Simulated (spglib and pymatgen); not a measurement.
Space group P4₂/mnm (No. 136); a = b = 8.453 Å, c = 4.478 Å, α = β = γ = 90.00°

```csv
atom,site,symmetry,x,y,z
Ba,2a,m.mm,0.0000,0.0000,0.0000
Cd,8i,m..,0.1567,0.5894,0.0000
Pt,4f,m.2m,0.2788,0.2788,0.0000
```

In the conventional cell, repeated periodically, the Ba atom at (0.0000, 0.0000, 0.0000) of the first cell is removed; no atom relaxes.

Problem. What space group results, and how do the sites split?

Solution. Orthorhombic, point group mmm (order 8, from 16), Pearson symbol oS26. Geometry alone; nothing is said of energy. Sites in one of the equivalent settings:

Space group Cmmm (No. 65); a = b = 11.9546 Å, c = 4.4782 Å, α = β = γ = 90.00°

```tsv
atom	site	symmetry	x	y	z
Ba	2c	mmm	0.0000	0.5000	0.5000
Cd	8q	..m	0.1269	0.2163	0.5000
Cd	8p	..m	0.2837	0.1269	0.0000
Pt	4h	2mm	0.2788	0.5000	0.5000
Pt	4i	m2m	0.0000	0.2788	0.0000
```

The structure is the DFT-relaxed one (GGA, GGA+U or r2SCAN) of Materials Project entry mp-1104609. Worked out with spglib and pymatgen to 0.01 Å.
